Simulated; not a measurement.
# Quick settings and what they miss: ZrO₂ (P4_2/mnm, 6 atoms in the cell)

Self-consistent single point.

```xyz
6
Lattice="4.8531 0.0000 0.0000 0.0000 4.8531 0.0000 0.0000 0.0000 3.2490" Properties=species:S:1:pos:R:3 pbc="T T T"
Zr     0.0000     0.0000     0.0000
Zr     2.4266     2.4266     1.6245
O      3.3700     1.4831     0.0000
O      1.4831     3.3700     0.0000
O      0.9434     0.9434     1.6245
O      3.9097     3.9097     1.6245
```

Method: r2SCAN, default PAW files made with PBE (plane waves).

Base settings: basis.ecutwfc = 500 eV; kpoints.mp_grid.grid = 6 6 8; hamiltonian.xc = r2scan; hamiltonian.pseudopotentials = {kind: paw} (the program's default PAW files); scf.occupations.method = fixed.

Tight run (finer mesh or higher cutoff; not a proven limit): basis.ecutwfc: 500 eV → 700 eV; kpoints.mp_grid.grid: 6 6 8 → 9 9 11; scf.convergence.dr2_threshold: default (1e-07 eV) → 1e-09 eV. It gave top of the valence band (on the code's own zero) 8.79 eV; gap on the k-point mesh 4.16 eV; pressure 1.83 GPa; largest force (vector length) 0.002 eV/Å.

Quick runs, as changes from the base:
- A: the base itself
- B: basis.ecutwfc: 500 eV → 350 eV; kpoints.mp_grid.grid: 6 6 8 → 4 4 4; scf.occupations.method: fixed → fermi_dirac; scf.occupations.width: default → 0.2 eV
- C: basis.ecutwfc: 500 eV → 420 eV; kpoints.mp_grid.grid: 6 6 8 → 4 4 4; hamiltonian.xc: r2scan → lda; scf.convergence.dr2_threshold: default (1e-07 eV) → 0.001 eV [LDA (PW92)]
- D: basis.ecutwfc: 500 eV → 350 eV; kpoints.mp_grid.grid: 6 6 8 → 8 8 8; kpoints.mp_grid.shift: default → 0.5 0.5 0.5; scf.convergence.dr2_threshold: default (1e-07 eV) → 0.001 eV
- E: basis.ecutwfc: 500 eV → 250 eV; kpoints.mp_grid.grid: 6 6 8 → 2 2 2; scf.occupations.method: fixed → gaussian; kpoints.mp_grid.shift: default → 0.5 0.5 0.5; scf.occupations.width: default → 0.5 eV
- F: basis.ecutwfc: 500 eV → 210 eV; kpoints.mp_grid.grid: 6 6 8 → 8 8 8; hamiltonian.xc: r2scan → lda; scf.convergence.dr2_threshold: default (1e-07 eV) → 0.0001 eV [LDA (PW92)]
- G: basis.ecutwfc: 500 eV → 420 eV; kpoints.mp_grid.grid: 6 6 8 → 2 2 2; hamiltonian.xc: r2scan → b3lyp [B3LYP]
- H: basis.ecutwfc: 500 eV → 420 eV; kpoints.mp_grid.grid: 6 6 8 → 2 2 2; hamiltonian.xc: r2scan → hse06 [HSE06]

Dashes: energy of C, F, G, H, another energy zero; count of C, F, G, H, another kind of functional, whose work the count does not hold.

Gaps are read on each run's own mesh, which may miss the band edges.

† marks runs with another functional, U, potentials or spin treatment: their distance from the tight run is not a convergence error alone.

The count of work is k-points × plane waves × bands × iterations; it is no time. 

Pressures in the table are the program's without its Pulay estimate, at a fixed set of plane waves; the tight run's value above holds the estimate.

The starting cell comes from a database of computed structures (which also holds hypothetical and non-ambient phases and stackings), without a prior relaxation at this level. Its lattice was rescaled by a random factor within 2.5 % of one.

| run | energy less tight (meV/atom) | pressure less tight (GPa) | largest miss in a force vector (eV/Å) | gap on the mesh less tight (eV) | count of work / tight |
|---|---|---|---|---|---|
| A | 4.4 | -0.04 | 0.001 | 0.000 | 0.29 |
| B | 64.3 | -5.79 | 0.009 | 0.002 | 0.073 |
| C† | – | -8.11 | 0.071 | -0.630 | – |
| D | 63.8 | -5.84 | 0.006 | 0.123 | 0.12 |
| E | 1265.3 | -75.32 | 0.348 | 1.033 | 0.0021 |
| F† | – | -169.77 | 0.036 | -0.680 | – |
| G† | – | 3.37 | 0.266 | 1.329 | – |
| H† | – | -1.74 | 0.182 | 1.009 | – |

Among the runs at the tight run's level, the energy misses run from 4.4 to 1265.3 meV/atom.

Keys are those of the program.
